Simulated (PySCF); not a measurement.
Constitutional and geometric isomers with formula C2H2Cl2. Isolated molecules, 0 K electronic values unless said otherwise. Strings in code marks are SMILES.

The brightest of the four lowest singlets (TDA) from two functionals at the same geometries (r2SCAN-D4/def2-TZVP), both in PySCF: PBE-D3(BJ)/def2-TZVP and r2SCAN-D4/def2-TZVP. Excitations are Tamm–Dancoff values on a coarser integration grid. The basis has no diffuse functions, so Rydberg states are missing or too high.

| species | PBE-D3(BJ)/def2-TZVP (eV) |
|---|---|
| `ClC(=C)Cl` | 6.61 |
| `Cl/C=C/Cl` | 6.11 |
| `Cl/C=C\Cl` | 6.38 |

What does r2SCAN-D4/def2-TZVP give for each?


- `ClC(=C)Cl`: 6.93
- `Cl/C=C/Cl`: 6.45
- `Cl/C=C\Cl`: 6.71
Over these rows, drawn at random from the members with no instability flagged (it was tested for open shells, ions and some series alone), PBE minus r2SCAN-D4: mean -0.33 eV, from -0.34 eV to -0.31 eV.
